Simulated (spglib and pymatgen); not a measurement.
K in P6₃/mmc

Space group P6₃/mmc (No. 194); a = b = 4.7684 Å, c = 15.6992 Å, α = β = 90.00°, γ = 120.00°

| atom | site | symmetry | x | y | z |
|---|---|---|---|---|---|
| K | 2a | -3m. | 0.0000 | 0.0000 | 0.0000 |
| K | 2d | -6m2 | 0.6667 | 0.3333 | 0.2500 |

Question: List all atoms of the conventional cell.

Answer: 4 atoms, in fractional coordinates:

```
atom       x       y       z
----  ------  ------  ------
K     0.0000  0.0000  0.0000
K     0.0000  0.0000  0.5000
K     0.3333  0.6667  0.7500
K     0.6667  0.3333  0.2500
```

Coordinates from mp-604318 of the Materials Project (computed, not measured). By spglib and pymatgen, symprec 0.01 Å.
